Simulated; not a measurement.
Spectroscopic constants of CH+, closed-shell singlet (lowest of 2S+1 = 1, 3, 5 at CCSD(T)/def2-TZVPP on PBE0 minima; our sources give no spin for the ground state, which may be another).

Constants: fifth-degree fit in 1/R to seven points, most abundant isotopes. Runs in def2 and cc sets follow the lowest solution found near the PBE0 minimum. The singlet is held restricted. HF and MP2 rows in def2 and cc sets belong to the determinant that coupled cluster picked by its CCSD energy.

Frozen-core correlation. CBS(a, b) extrapolates the correlation energy as X⁻³ and adds the Hartree–Fock energy of set b.

Programs: an electronic-structure code (Gaussian orbitals). Each number belongs to the level named beside it.

Task: What bond length and harmonic frequency does B2PLYP/def2-TZVPP give?

Result: r_e = 1.130 Å, ω_e = 2866 cm⁻¹.

Task: What bond length and harmonic frequency does SCS-MP2/def2-QZVPP give?

Result: r_e = 1.123 Å, ω_e = 2935 cm⁻¹.

Task: What bond length and harmonic frequency does CCSD(T)/CBS(aug-cc-pVQZ, aug-cc-pV5Z) give?

Result: r_e = 1.129 Å, ω_e = 2858 cm⁻¹.

Doubts at one or more of the structures used: a restricted determinant that unrestricted orbitals would lower (B2PLYP/def2-TZVPP, SCS-MP2/def2-QZVPP, CCSD(T)/CBS(aug-cc-pVQZ, aug-cc-pV5Z)).

The program is a quantum-chemistry and plane-wave code.
